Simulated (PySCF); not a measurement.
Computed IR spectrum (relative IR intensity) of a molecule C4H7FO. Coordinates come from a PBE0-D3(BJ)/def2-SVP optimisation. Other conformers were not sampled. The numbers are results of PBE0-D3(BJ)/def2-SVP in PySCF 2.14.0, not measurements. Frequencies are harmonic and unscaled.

ν (cm⁻¹): 272 (vs), 332 (m), 436 (w), 439 (w), 823 (w), 984 (w), 1026 (w), 1083 (s), 1093 (m), 1129 (vw), 1199 (vw), 1214 (w), 1224 (m), 1252 (m), 1275 (s), 1286 (m), 1339 (s), 1404 (s), 1431 (w), 1436 (m), 3022 (m), 3085 (m), 3088 (m), 3097 (vw), 3166 (m), 3173 (w), 3884 (m) (against the strongest line: vs over 80 %, s over 45 %, m over 15 %, w over 4 %, vw less)

Task: Which molecule gave these data?
(A) C=C(F)CCO
(B) O[C@H]1C[C@@H](F)C1
(C) OCC/C=C\F
(D) C[C@H]1[C@@H](O)[C@@H]1F

Result: B, O[C@H]1C[C@@H](F)C1
